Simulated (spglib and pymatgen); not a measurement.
```cif
data_CdPt3
_chemical_formula_sum 'Cd1 Pt3'
_space_group_name_H-M_alt 'Pm-3m'
_space_group_IT_number 221
_space_group_name_Hall '-P 4 2 3'
_cell_length_a 4.01073
_cell_length_b 4.01073
_cell_length_c 4.01073
_cell_angle_alpha 90.000
_cell_angle_beta 90.000
_cell_angle_gamma 90.000
loop_
_atom_site_label
_atom_site_type_symbol
_atom_site_symmetry_multiplicity
_atom_site_Wyckoff_symbol
_atom_site_fract_x
_atom_site_fract_y
_atom_site_fract_z
_atom_site_occupancy
Cd1 Cd 1 a 0.00000 0.00000 0.00000 1
Pt1 Pt 3 c 0.00000 0.50000 0.50000 1
```

Question: What layers does a cut along (211) meet, and what is the surface unit cell?

Answer: Surface mesh 5.672 Å × 6.947 Å, angle 90.0°, area 39.40 Å². The stacking repeats (up to a lateral shift) every 1.637 Å. Layers (atoms within 0.1 Å grouped), per mesh:

```tsv
layer	height (Å)	atoms	gap to next (Å)
1	0.00	Pt Cd	0.82
2	0.82	Pt2	0.82
```

The structure is the DFT-relaxed one (GGA, GGA+U or r2SCAN) of Materials Project entry mp-866022. By spglib and pymatgen, symprec 0.01 Å.
